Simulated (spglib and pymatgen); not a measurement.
This cell was written in a non-standard basis with a shifted origin.

```cif
data_Al14Au6Ce2
_chemical_formula_sum 'Al14 Au6 Ce2'
_space_group_name_H-M_alt 'P 1'
_space_group_IT_number 1
_cell_length_a 8.16909
_cell_length_b 8.49398
_cell_length_c 8.16909
_cell_angle_alpha 61.257
_cell_angle_beta 60.000
_cell_angle_gamma 61.257
loop_
_space_group_symop_operation_xyz
  'x, y, z'
loop_
_atom_site_label
_atom_site_type_symbol
_atom_site_fract_x
_atom_site_fract_y
_atom_site_fract_z
_atom_site_occupancy
Al1 Al 0.55007 0.86623 0.22155 1
Al2 Al 0.75525 0.18440 0.45987 1
Al3 Al 0.33362 0.86623 0.62130 1
Al4 Al 0.97170 0.18440 0.64318 1
Al5 Al 0.83362 0.36623 0.93800 1
Al6 Al 0.05007 0.36623 0.12130 1
Al7 Al 0.47170 0.68440 0.95987 1
Al8 Al 0.23337 0.36623 0.72155 1
Al9 Al 0.65266 0.52532 0.54059 1
Al10 Al 0.57194 0.18440 0.85963 1
Al11 Al 0.07194 0.68440 0.14318 1
Al12 Al 0.25525 0.68440 0.35963 1
Al13 Al 0.73337 0.86623 0.43800 1
Al14 Al 0.15266 0.02532 0.04059 1
Au1 Au 0.47295 0.02532 0.72029 1
Au2 Au 0.83236 0.02532 0.04059 1
Au3 Au 0.97295 0.52532 0.54059 1
Au4 Au 0.33236 0.52532 0.86088 1
Au5 Au 0.15266 0.02532 0.36088 1
Au6 Au 0.65266 0.52532 0.22029 1
Ce1 Ce 0.90266 0.77532 0.79059 1
Ce2 Ce 0.40266 0.27532 0.29059 1
```

Question: What is the symmetry of this crystal? Give space group, standard cell and sites.

Answer: Trigonal, point group -3m, Pearson symbol hR22; the primitive cell holds 22 atoms. Sites, in one of the equivalent choices of origin:

Space group R-3c, hexagonal axes (No. 167); a = 8.1691 Å, b = 8.1691 Å, c = 21.1926 Å, α = 90.00°, β = 90.00°, γ = 120.00°

```
atom  site  symmetry       x       y       z
----  ----  --------  ------  ------  ------
Ce      6b       -3.  0.0000  0.0000  0.0000
Al     36f         1  0.0110  0.2054  0.1364
Al      6a        32  0.0000  0.0000  0.2500
Au     18e        .2  0.3203  0.3203  0.7500
```

The structure is the DFT-relaxed one (GGA, GGA+U or r2SCAN) of Materials Project entry mp-11031. Analysis: spglib and pymatgen, 0.01 Å.
